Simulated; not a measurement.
# The (110) face of SnP (12-atom slab): surface electronic structure

Wanted: the bands by layer, the work function or ionisation potential, and valence spectra of the (110) face of SnP (12-atom slab).

Calculated with an electronic-structure code; DFT, PBEsol, plane-wave PAW, default files, scalar-relativistic, in the first sound run; inputs show where later runs differ.

**1. Starting point**

The cell holds 12 atoms: 6 P and 6 Sn. Its edges and angles: a = 4.028 Å, b = 5.418 Å, c = 26.545 Å, α = 90.0°, β = 90.0°, γ = 132.3°. It derives from SnP. How the cell was made: stoichiometric; both faces alike. Regions: L1, 2 atoms (1 Sn and 1 P); L2, 2 atoms (1 Sn and 1 P); L3, 2 atoms (1 P and 1 Sn); rest, 6 atoms (3 P and 3 Sn). Vacuum lies along c.

**2. Bands by layer**

This is the main run. States are solved along the surface zone's path and weighed by where they lie along the normal, since photoemission sees the top layers.

input.yaml

```yaml
crystal:
  lattice:
    - [4.0283523617, 0.0, 0.0]
    - [-3.6433160961, 4.0099089546, 0.0]
    - [0.0, 0.0, 26.5446303936]
  atoms:
    - { symbol: P, position: [0.8742256541, 0.4371128271, 0.7537837324] }
    - { symbol: Sn, position: [0.9963707017, 0.9981853509, 0.7507354754] }
    - { symbol: P, position: [0.8584623399, 0.92923117, 0.6521059788] }
    - { symbol: Sn, position: [0.9821673461, 0.4910836731, 0.655040419] }
    - { symbol: P, position: [0.856, 0.428, 0.551025877] }
    - { symbol: Sn, position: [1.0, 1.0, 0.551025877] }
    - { symbol: P, position: [0.856, 0.928, 0.448974123] }
    - { symbol: Sn, position: [1.0, 0.5, 0.448974123] }
    - { symbol: P, position: [0.8584623399, 0.42923117, 0.3478940212] }
    - { symbol: Sn, position: [0.9821673461, 0.9910836731, 0.344959581] }
    - { symbol: P, position: [0.8742256541, 0.9371128271, 0.2462162676] }
    - { symbol: Sn, position: [0.9963707017, 0.4981853509, 0.2492645246] }
kpoints:
  mp_grid: { grid: [10, 10, 1] }
scf:
  occupations: { method: fermi_dirac, width: 0.02 }
  n_extra_bands: 15
hamiltonian:
  xc: pbesol
  pseudopotentials: { kind: paw }
output:
  forces: true
  write_potential: true
  volumetric_format: []
  dos:
    projected: true
    de: 0.05
    e_range: [-30, 12]
    method: { smearing: { sigma: 0.12, scheme: gaussian } }
  eigenstates:
    kpoints:
      - [0.5, 0.0, 0.0]
      - [0.4375, 0.0, 0.0]
      - [0.375, 0.0, 0.0]
      - [0.3125, 0.0, 0.0]
      - [0.25, 0.0, 0.0]
      - [0.1875, 0.0, 0.0]
      # [... 20 more points ...]
      - [0.07142857, 0.07142857, 0.0]
      - [0.03571429, 0.03571429, 0.0]
    e_range: [-8.0, 6.0]
    unfold:
      supercell_matrix: [[1, 0, 0], [0, 1, 0], [0, 0, 1]]
      layers:
        axis: 3
        edges: [0.095527, 0.298579, 0.450628, 0.549372, 0.704412, 0.904472]
```

Started as:

```sh
dft run input.yaml --threads 8 --pin off --max-ram 20480MiB --backend cpu --events-out ev --progress --plain --runs-dir out
```

Numbers of over 12 decimals in the logs are rounded to 6 here.

What it wrote:

```text
scf.n_extra_bands = 15 over 57 filled bands (N_el = 114.0): the run solves 72 bands
Engine: dft, aarch64-unknown-linux-gnu
Pseudopotentials: kind: paw
Pseudopotential: P, paw, valence charge 5, recommended cutoff 420 eV (normal), P.paw
Pseudopotential: Sn, paw, valence charge 14, recommended cutoff 420 eV (normal), Sn.paw
Functional definition: PBEsol
  exchange = pbesol_x
  correlation = pbesol_c
Crystal: 12 atoms, lattice volume = 428.784 Å³
Basis set: ecut = 420 eV, 8369 PW (Γ), exchange–correlation on 54×80×360 points (8 copies of the dense FFT grid, shifted against one another)
Bands: 72, of which v1, the nominal top of the filled ones, is band 57 counted from 1 (56 counted from 0)
Symmetry: 4 space group operations
Space group: Aem2 (ITA 39), of the structure as read, at distance tolerance 7.5e-5 Å
k-points: 31 of 100 (time reversal used)
Non-local potential: P, projectors of the file, l = 0: 2, l = 1: 2, l = 2: 2
Non-local potential: Sn, projectors of the file, l = 0: 2, l = 1: 2, l = 2: 2, l = 3: 2
PAW form: soft (Blöchl's): semilocal exchange-correlation on the pseudo side does not see the compensation charge
PAW frozen core: P, regenerated for the run's functional, and the local potential with it (the file was generated under x = pbe(κ = 0.804, μ = 0.219515), c = pbe(β = 0.066725))
PAW frozen core: Sn, regenerated for the run's functional, and the local potential with it (the file was generated under x = pbe(κ = 0.804, μ = 0.219515), c = pbe(β = 0.066725))
PAW one-centre angular grid: P, 110 points (default); XC on 64 Gauss nodes
PAW one-centre angular grid: Sn, 590 points (default); XC on 64 Gauss nodes
Initial density: superposition of atomic densities (neutral atoms: chi_scale 0, normalization atom), corrected by the library's trained network
Initial wavefunctions: pseudopotential atomic-orbital guess
Functional: x = pbesol(κ = 0.804, μ = 0.123457), c = pbesol(β = 0.046)
SCF iter   1: F=—  HF=-40138.476564 eV  |F-HF|=—  |Δ(HF+E_count)|=         —  Δρ=3.56e-3  dr2=9.69e-2  ethr=1.77e-3  ⟨swp⟩=10.2  Hψ=11830  notcnv=0  defer=48
preconditioner: auto → LDOS  [insulator: Δε(μ)=0.045 eV  Ē_g=16.577 eV  σ=0.020 eV  W_gap=0.51  n_scr=80 (ndim 8)  ℏωp=19.1 eV  f_vac=0.355  D(μ)=3.64/eV (n_scr^D=10)  ε∞_Penn≈2.3  β→1.0]
SCF iter   2: F=—  HF=-40138.448244 eV  |F-HF|=—  |Δ(HF+E_count)|=   2.83e-2  Δρ=1.69e-3  dr2=2.40e-2  ethr=8.50e-5  ⟨swp⟩=3.7  Hψ=4614  notcnv=0  defer=250
SCF iter   3: F=—  HF=-40138.442658 eV  |F-HF|=—  |Δ(HF+E_count)|=   5.59e-3  Δρ=6.59e-4  dr2=5.17e-3  ethr=2.11e-5  ⟨swp⟩=3.0  Hψ=3948  notcnv=0  defer=250
SCF iter   4: F=—  HF=-40138.441323 eV  |F-HF|=—  |Δ(HF+E_count)|=   1.33e-3  Δρ=1.58e-4  dr2=1.81e-4  ethr=4.54e-6  ⟨swp⟩=2.1  Hψ=3763  notcnv=0  defer=250
SCF iter   5: F=—  HF=-40138.441291 eV  |F-HF|=—  |Δ(HF+E_count)|=   3.21e-5  Δρ=5.51e-5  dr2=3.60e-5  ethr=1.59e-7  ⟨swp⟩=2.7  Hψ=3813  notcnv=0  defer=250
SCF iter   6: F=—  HF=-40138.441396 eV  |F-HF|=—  |Δ(HF+E_count)|=   1.05e-4  Δρ=1.76e-5  dr2=3.64e-6  ethr=3.16e-8  ⟨swp⟩=2.0  Hψ=3425  notcnv=0  defer=250
SCF iter   7: F=—  HF=-40138.441396 eV  |F-HF|=—  |Δ(HF+E_count)|=   5.77e-7  Δρ=6.59e-6  dr2=3.56e-7  ethr=3.20e-9  ⟨swp⟩=2.0  Hψ=3145  notcnv=0  defer=250
SCF iter   8: F=-40138.441396 eV  HF=-40138.441396 eV  |F-HF|=1.37e-9  |Δ(HF+E_count)|=   2.96e-8  Δρ=1.68e-6  dr2=1.85e-8  ethr=8.77e-11  ⟨swp⟩=21.5  Hψ=21548  notcnv=0
SCF 1 converged in 8 iterations: F = -40138.441396 eV  dr2 = 1.85e-8
  greatest PAW one-centre occupation: 0.992 electrons in one spin orbital (limit 2), on the Sn atom at site 9 (counted from 0), in its partial waves of l = 2
NSCF: frozen V_eff on 28 k-points
WARN: The output density's exchange-correlation potential varies sharply where the density is thin. Do not read a vacuum level from v_tot or v_xc, or from such a field of the output density. On a cell that repeats whose density bears no net charge and no dipole along the vacuum's axis use v_es (v_loc + v_h of the components); under efield.dipole_correction with no amplitude use v_es + v_field, which holds any externa [...]
SCF converged after 8 iterations
Free energy (F): -40138.441396 eV
Harris-Foulkes:  -40138.441396 eV  (|F-HF|=1.37e-9)
Internal energy: -40138.435858 eV  (E = F + TS)
E sigma→0 (E₀):  -40138.438627 eV
Entropy (-TS):   -0.005539 eV (-0.462 meV/atom)
Fermi energy:    4.420350 eV
--- Per-component energies (eV) ---
  E_band       = -1073.025473
  E_kinetic    = 1539.353457
  E_local      = -57000.501346  (includes V_loc(G=0)·N_el)
  E_nonlocal   = 23.276941
  E_hartree    = 28743.982914
  E_xc         = -2638.893316
  E_vxc        = -942.614389  (∫ρ·V_xc dr)
  E_paw        = -27719.694906  (= ΣΔE_a)
  E_vpaw       = -2180.509325  (= ΣTr[D̂ρ^β])
  E_aug_tail   = 0.000015  (compensation charges beyond the density's cutoff)
  E_ewald      = 16912.054768
  E_core_change = 1.985615  (= ΣΔE_core)
  E_smearing   = -0.005539  (= −TS)
  E_closure    = -0.000000  (closes the sum)
  Σ components = -40138.441396   (vs F -40138.441396, Δ=0.00e0)
--- Forces (eV/Å), atoms counted from 1 ---
  atom   1  P      0.02630818     0.02390304     0.09167535
  atom   2  Sn    -0.03016245    -0.02740495    -0.05282023
  atom   3  P     -0.00369542    -0.00335758     0.01321676
  atom   4  Sn     0.01898710     0.01725127    -0.04672406
  atom   5  P      0.24320534     0.22097109    -0.13236952
  atom   6  Sn    -0.25464485    -0.23136477    -0.14443604
  atom   7  P      0.24320534     0.22097109     0.13236952
  atom   8  Sn    -0.25464485    -0.23136477     0.14443604
  atom   9  P     -0.00369542    -0.00335758    -0.01321676
  atom  10  Sn     0.01898710     0.01725127     0.04672406
  atom  11  P      0.02630818     0.02390304    -0.09167535
  atom  12  Sn    -0.03016245    -0.02740495     0.05282023
  max |Σ_I F_I| component: 4.19e-6 eV/Å
--- Band table (eV; the first three rows and the last of 31) ---
  k-point 0: bands = [... 53 lower, 2.8528, 2.9127, 3.0854, 3.3856, 3.7728, 4.5692, 5.1734, 6.3085, ... 11 higher]
  k-point 1: bands = [... 53 lower, 2.9390, 3.0951, 3.1871, 3.8337, 3.8344, 4.6760, 5.1473, 6.6480, ... 11 higher]
  k-point 2: bands = [... 53 lower, 3.0323, 3.1435, 3.3290, 4.1941, 4.5085, 4.9841, 5.1726, 6.6240, ... 11 higher]
  k-point 30: bands = [... 53 lower, 1.2472, 1.2568, 2.0531, 2.6311, 3.5312, 4.4287, 5.1244, 6.5927, ... 11 higher]
```

Wall time 42 s (8 threads of Arm Neoverse V1, shared host); peak memory 2.2 GiB.

Reading the cycles: dr2 is the Hartree energy of the density residual (eV), the measure of convergence; HF is the Harris–Foulkes estimate of the energy, which meets the free energy F at convergence.

This step gave:

```
free energy                                    : -40138.4414 eV
energy at zero smearing                        : -40138.4386 eV
smearing term TS                               : 0.005539 eV
Fermi energy                                   : 4.420 eV
symmetry operations                            : 4
zero of energy                                 : Fermi level
share of occupied states in no projected shell : 0.0042 of the occupied states in the window
DOS at the Fermi level                         : 4.599 states/eV/cell
work function, upper face                      : 4.244 eV
work function, lower face                      : 4.244 eV
```

A(k,E), total over k along the path and E. Zero: Fermi level.

Ten even steps from '_' (0.14 eV⁻¹) to '@' (6.54 eV⁻¹), each cell a mean:
```
====::::**##@@**==**######%%@@@@++%%========--++==++**@@**==**######%%@@
::::..::****========--==**@@@@@@%%@@::::--::::::******--======--==**@@@@
________..::....::..__::**######%%--....______::--==--....::..__::**####
__________....__..____::++##++++##==..__________........__..____::++##++
::....::::==--::::::------++%%%%##==++::......::::--==--::::::------++%%
....__..--::--::::::--------****====::====--::..::------::::::--------**
..::::::==++--::..::--::..--......----::--::----==++--==::..::--::..--..
..::::--====::==--==::::==--::::::..------::--++**==--::==--==::::==--::
......----==**==++++**##@@######++--::------++==::--**++++++++**##@@####
::::--======##******##@@####%%%%**--++--::------==++**%%******##@@####%%
::--==--**++++##%%****##**##++++****--**++==++====##++**##%%****##**##++
::--==**==--==##**##**++++--====**++++==****++++##----==##**##**++++--==
******%%==----++##**++::..--....--++++==--====++++----==++##**++::..--..
**####----==**++++**--..::..------++==++++++**%%======**++++**--..::..--
******==::++++++==----..__..____..--==----++%%++====++======----..__..__
****::--++++==------::::::__________==----++--..::--::::------::::::____
==------**==--::::::::--______________====--______--==--::::::::--______
==--==++--::--======::::::____________....______::::..--======::::::____
++====--::::--==--==::....__________..::::..__..::..::--==--==::....____
--==++----==--____..==::..::____..::..::::::----..::----____..==::..::__
**++++====::________::--::::------::::::::====----==--________::--::::--
----::::..____________--------------==++++========--____________--------
```
Columns: k along the path (Å⁻¹) from 0 to 4.30 (not evenly spaced); rows upwards: E (eV) from -7.7 to 2.87.

A(k,E), top over k along the path and E. Zero: Fermi level.

Values in eV⁻¹, 12 rows by 16 columns, each cell a mean:
```
0.39 0.42 0.83 0.66 0.61 0.82 1.14 0.99 0.43 0.47 0.49 0.83 0.68 0.62 0.70 1.07
0.09 0.12 0.22 0.14 0.14 0.60 0.96 0.71 0.20 0.12 0.26 0.37 0.13 0.13 0.37 0.93
0.21 0.23 0.37 0.27 0.30 0.57 0.84 0.75 0.38 0.23 0.23 0.39 0.29 0.27 0.47 0.77
0.23 0.31 0.63 0.39 0.48 0.44 0.28 0.37 0.54 0.35 0.44 0.69 0.47 0.39 0.50 0.33
0.26 0.46 0.49 0.61 0.67 0.79 0.85 0.49 0.47 0.68 0.68 0.47 0.58 0.68 0.74 0.84
0.38 0.54 0.53 0.89 0.86 0.78 0.63 0.74 0.44 0.44 0.54 0.64 0.83 0.91 0.82 0.67
0.52 0.63 0.50 0.77 0.64 0.35 0.34 0.52 0.57 0.55 0.65 0.51 0.69 0.74 0.41 0.34
0.80 0.60 0.60 0.58 0.44 0.20 0.21 0.30 0.56 0.67 0.65 0.51 0.60 0.50 0.26 0.19
0.61 0.44 0.53 0.39 0.35 0.17 0.05 0.06 0.33 0.38 0.18 0.34 0.38 0.37 0.24 0.07
0.43 0.42 0.34 0.39 0.34 0.19 0.04 0.04 0.15 0.14 0.12 0.30 0.37 0.37 0.27 0.06
0.56 0.48 0.33 0.13 0.25 0.27 0.14 0.18 0.30 0.30 0.34 0.32 0.19 0.18 0.29 0.18
0.39 0.28 0.10 0.03 0.08 0.37 0.48 0.46 0.46 0.51 0.47 0.25 0.03 0.04 0.29 0.45
```
Columns: k along the path (Å⁻¹) from 0 to 4.30 (not evenly spaced); rows upwards: E (eV) from -7.7 to 2.87.

A(k,E), middle over k along the path and E. Zero: Fermi level.

Ten even steps from '0' (0.02 eV⁻¹) to '9' (1.16 eV⁻¹), each cell a mean:
```
332155943366678856444435345843366678
321144443424577769222221545343424577
000012113102665563110001243013102665
000001101002464464100000111101002464
111124322233246663421011234322233246
110131222221226642243321221222221226
112232111111131113113333431111111131
111334222311342211211124442122311342
101224644456854443222122127544456854
112324755569667743422222346855569667
123264466676664454354333464566676664
233542366754523344435655633366754523
655822356542131145433444533456542131
557223544521114435444457333444521114
456435455321021113333486435445321021
662355432322200000433531332232322200
533254311133000000145300034211133000
323521234321200000011000211234321200
444211343411100000122101111343411100
223224300141110012111232113300141110
444452000023113332111222243000023113
543210000003321111234323430000003321
```
Columns: k along the path (Å⁻¹) from 0 to 4.30 (not evenly spaced); rows upwards: E (eV) from -7.7 to 2.87.

Peaks of A(k,E) at the labelled points: for each region the eleven nearest the zero at most, each over 6 % of that point's highest, and the highest may be left out; weight and spread sum the levels within three half widths or 0.3 eV, so near peaks share levels. Peaks of the spectral function, the first 40 of 152 rows:

```tsv
point	weight on	E (eV)	A (1/eV)	weight near the peak	rms spread of levels (eV)
(½,0)	total	-4	4.33	5	0.315
(½,0)	total	-3.78	4.313	5	0.307
(½,0)	total	-3.22	5.147	5	0.238
(½,0)	total	-2.36	2.265	2	0.289
(½,0)	total	-1.8	2.094	2	0.289
(½,0)	total	-0.88	1.923	1	0
(½,0)	total	0.02	1.932	1	0
(½,0)	total	0.7	1.898	1	0
(½,0)	total	2.18	2.159	2	0.261
(½,0)	top	-4.22	0.862	1.058	0.334
(½,0)	top	-3.76	0.831	1.245	0.388
(½,0)	top	-3.22	0.812	0.878	0.252
(½,0)	top	-2.36	0.449	0.408	0.289
(½,0)	top	-1.8	0.417	0.408	0.289
(½,0)	top	-0.88	0.429	0.231	0
(½,0)	top	0	0.355	0.182	0
(½,0)	top	0.7	0.356	0.189	0
(½,0)	top	2.74	0.63	0.821	0.301
(½,0)	middle	-4.72	0.948	0.955	0.309
(½,0)	middle	-3.22	0.927	0.819	0.201
(½,0)	middle	-2.38	0.326	0.262	0.288
(½,0)	middle	-1.8	0.271	0.262	0.288
(½,0)	middle	-0.88	0.26	0.132	0
(½,0)	middle	0.02	0.316	0.167	0
(½,0)	middle	0.7	0.294	0.153	0
(½,0)	middle	2.18	0.463	0.361	0.248
Γ	total	-3.7	3.726	6	0.405
Γ	total	-3.16	5.563	5	0.28
Γ	total	-2.36	5.672	6	0.281
Γ	total	-1.52	5.218	6	0.356
Γ	total	-0.68	2.621	2	0.194
Γ	total	0.14	2.154	1	0
Γ	total	0.74	2.077	2	0.302
Γ	total	1.94	2.609	3	0.249
Γ	total	2.56	3.717	4	0.305
Γ	top	-5.36	0.61	0.485	0.229
Γ	top	-4.42	0.564	0.447	0.197
Γ	top	-3.18	0.965	0.802	0.253
Γ	top	-2.12	1.204	1.207	0.263
Γ	top	-1.38	0.919	0.934	0.311
```

The DOS has structure finer than the step of the table below, so its rows give means over 1 eV, whole bins alone (the curve runs from -23.4 to 2.58 eV). Peaks (eV: height): total -21.4: 209; P 3p -3.2: 4.56, -2.6: 5.34, -1.8: 5.88, 0.7: 3.08; Sn 5p -10.4: 1.87, -3.2: 2.58, 0.7: 2.03, 2.5: 5.32; Sn 5s -7.5: 3.36, -6.9: 2.84, -6.2: 1.85, 0.7: 1.44; P 3s -10.4: 4.95, -10.1: 4.84, -6.2: 0.977, 2.4: 0.830.

Table of DOS by E, zero at the Fermi level; means over each step; values in states/eV/cell:

```tsv
E (eV)	total	P 3p	Sn 5p	Sn 5s	P 3s	Sn 4d
-22	20.7	0.0476	0.00671	6.8e-4	0.0280	20.7
-21	39.3	0.0668	0.00984	9.2e-4	0.0267	39.2
-20	0	0	0	0	0	0
-19	0	0	0	0	0	0
-18	0	0	0	0	0	0
-17	0	0	0	0	0	0
-16	0	0	0	0	0	0
-15	0	0	0	0	0	0
-14	0	0	0	0	0	0
-13	0.744	0.0278	0.100	0.272	0.341	2.9e-4
-12	2.43	0.145	0.550	0.619	1.11	0.00364
-11	4.68	0.202	1.17	0.676	2.59	0.0184
-10	4.15	0.0781	0.835	0.320	2.87	0.0292
-9	0.00609	0.00230	3.9e-4	0.00271	6.5e-4	0
-8	3.25	1.17	0.187	1.67	0.210	0.00592
-7	4.86	1.52	0.356	2.35	0.608	0.00938
-6	2.61	0.833	0.265	0.941	0.549	0.00608
-5	3.60	1.66	1.16	0.459	0.293	0.00633
-4	5.34	2.80	1.84	0.393	0.250	0.0118
-3	7.34	4.38	2.31	0.317	0.238	0.0197
-2	7.72	5.03	1.98	0.358	0.237	0.0234
-1	5.35	3.25	1.30	0.529	0.158	0.0155
0	3.99	1.58	1.30	0.771	0.201	0.00670
1	4.11	1.59	1.26	0.769	0.303	0.00680
2	5.79	0.985	3.33	0.235	0.592	0.00503
```

Simulated valence spectra by photon energy, shown to 13 eV, since a deeper line would dwarf them at some energies; the 100 % can be that line's tail at the edge; this run's widths, added to any smearing of the DOS itself: Gaussian 0.3 eV, Lorentzian 0.05 eV. Table of intensity by binding energy, zero at the Fermi level; values in % of the maximum within 13 eV:

```tsv
binding energy (eV)	21.2 eV	100 eV	400 eV	1486.7 eV	5414.7 eV
-1.0	0.420	0.421	0.363	0.294	0.285
-0.5	0.934	0.864	0.722	0.589	0.636
0.0	27.5	22.2	18.7	16.4	20.3
0.5	38.4	34.9	28.2	23.4	28.7
1.0	54.9	52.9	39.3	27.2	29.5
1.5	91.4	93.8	64.3	37.5	33.9
2.0	93.6	92.1	64.2	38.5	34.3
2.5	88.7	79.0	58.2	37.8	34.8
3.0	79.8	65.4	50.9	35.4	33.8
3.5	75.9	58.5	47.0	34.4	34.2
4.0	64.0	49.5	40.7	31.8	33.4
4.5	44.5	33.8	30.4	26.0	29.2
5.0	34.9	31.3	28.9	26.0	30.3
5.5	16.3	20.8	19.9	19.0	24.1
6.0	14.3	28.4	27.8	27.8	37.4
6.5	15.7	34.4	33.7	34.4	48.8
7.0	25.0	50.6	50.7	53.3	79.8
7.5	24.6	47.9	50.4	55.6	88.9
8.0	12.6	22.6	25.0	28.3	46.6
8.5	2.14	3.82	4.10	4.50	6.94
9.0	0.452	1.06	1.16	1.20	1.29
9.5	1.54	5.42	5.17	4.81	4.51
10.0	25.4	71.9	72.8	72.3	70.3
10.5	41.4	91.2	94.4	96.5	98.0
11.0	21.2	40.5	49.2	58.0	65.9
11.5	-	28.7	34.6	40.6	48.1
12.0	-	20.8	25.9	31.2	38.7
12.5	-	12.8	17.2	21.6	28.1
```

Maxima picked by a test of local sharpness, so broad peaks and shoulders can be missing; peaks within 0.45 eV of a curve's cut are left out. Valence peaks, by row, the first 40 of 51 rows:

```tsv
photon energy (eV)	binding energy (eV)	height (% of the maximum within 13 eV)	main shell	its share (%)
21.2	10.4	42.86	Sn 5p	70.81
21.2	7.55	24.78	P 3p	72.8
21.2	6.9	25.88	P 3p	65.74
21.2	6.25	16.38	P 3p	62.49
21.2	3.95	64.42	Sn 5p	53.55
21.2	3.25	87.4	Sn 5p	50.06
21.2	2.65	92.86	P 3p	54.13
21.2	1.85	100	P 3p	60.07
21.2	0.2	42.7	Sn 5p	58.9
100	21.4	4183	Sn 4d	99.88
100	10.35	99.07	P 3s	91.53
100	7.55	48.38	P 3p	49.9
100	6.9	53.12	P 3p	46.76
100	6.25	34.38	P 3p	42.54
100	3.2	70.83	P 3p	87.59
100	2.6	81.92	P 3p	90.3
100	1.8	100	P 3p	90.85
100	0.2	35.2	P 3p	75.42
400	21.4	7578	Sn 4d	99.95
400	10.35	100	P 3s	84.14
400	7.5	50.69	Sn 5s	48.91
400	6.9	52.74	Sn 5s	44.19
400	6.25	34.5	Sn 5s	35.79
400	3.25	55.06	P 3p	66.73
400	2.6	60.2	P 3p	71.46
400	1.8	69.29	P 3p	73.8
400	0.2	29.69	P 3p	48.87
1487	21.45	8072	Sn 4d	99.97
1487	10.4	100	P 3s	76.1
1487	7.5	55.95	Sn 5s	71.37
1487	6.9	54.95	Sn 5s	63.21
1487	6.25	35.81	Sn 5s	52.86
1487	4.9	26.34	Sn 5p	35.33
1487	4.1	32.08	Sn 5p	44.09
1487	3.25	38.97	Sn 5p	46.01
1487	2.65	39.02	Sn 5p	44.43
1487	1.85	41.18	Sn 5p	38.17
1487	0.85	28.57	Sn 5p	33.8
1487	0.2	25.99	Sn 5s	36.06
5415	21.45	2861	Sn 4d	99.92
```

From the Fermi level. Planar mean, electrostatic potential against z:

```tsv
z (Å)	planar mean, electrostatic potential (eV)
0.0	4.24
0.5	4.24
1.0	4.24
1.5	4.24
2.0	4.24
2.5	4.24
3.0	4.24
3.5	4.23
4.0	4.20
4.5	4.06
5.0	3.50
5.5	1.21
6.0	-5.63
6.5	-8.48
7.0	-6.62
7.5	-1.18
8.0	0.783
8.5	-3.92
9.0	-8.02
9.5	-8.38
10.0	-2.46
10.5	1.54
11.0	-1.04
11.5	-7.27
12.0	-8.44
12.5	-5.53
13.0	0.568
13.5	0.821
14.0	-4.98
14.5	-8.41
15.0	-7.54
15.5	-1.56
16.0	1.55
16.5	-1.80
17.0	-8.19
17.5	-8.14
18.0	-4.46
18.5	0.583
19.0	-0.735
19.5	-6.27
20.0	-8.41
20.5	-6.29
21.0	0.797
21.5	3.40
22.0	4.04
22.5	4.19
23.0	4.23
23.5	4.24
24.0	4.24
24.5	4.24
25.0	4.24
25.5	4.24
26.0	4.24
```

(Part 1 of 3 ends here.)

[Logs are printed without paths, hosts, clocks, repeated set-up lines and the standing remarks that a program may print on its own settings, such as how far it seeks lower states.]

[Hosts, paths, dates, database ids (printed as entryN), source tags and the programs' standing remarks are cut or masked in the printed files.]

[Maps of the electrostatic potential energy from the program leave out the sawtooth potential of an applied field or a dipole correction, so their vacuum need not be flat; work functions include it.]
